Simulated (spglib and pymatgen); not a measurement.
# LiPd: one structure

The cell below is in an arbitrary setting: basis, origin, orientation and order of atoms are not standard.

```
CELL_PARAMETERS angstrom
      2.95968     0.00000    -2.95968
      2.95968     2.95968     0.00000
      0.00000     0.00000     2.95968
ATOMIC_POSITIONS crystal
  Li 0.75455 0.44036 0.32403
  Pd 0.75455 0.94036 0.82403
```

Q: Reduce this cell to its standard setting and name the space group.

A: Cubic, point group m-3m, Pearson symbol cP2, CsCl type structure; the primitive cell holds 2 atoms. Sites, in one of the equivalent choices of origin:

Space group Pm-3m (No. 221); a = b = c = 2.960 Å, α = β = γ = 90.00°

```tsv
atom	site	symmetry	x	y	z
Li	1a	m-3m	0.0000	0.0000	0.0000
Pd	1b	m-3m	0.5000	0.5000	0.5000
```

Coordinates from mp-2743 of the Materials Project (computed, not measured). By spglib and pymatgen, symprec 0.01 Å.
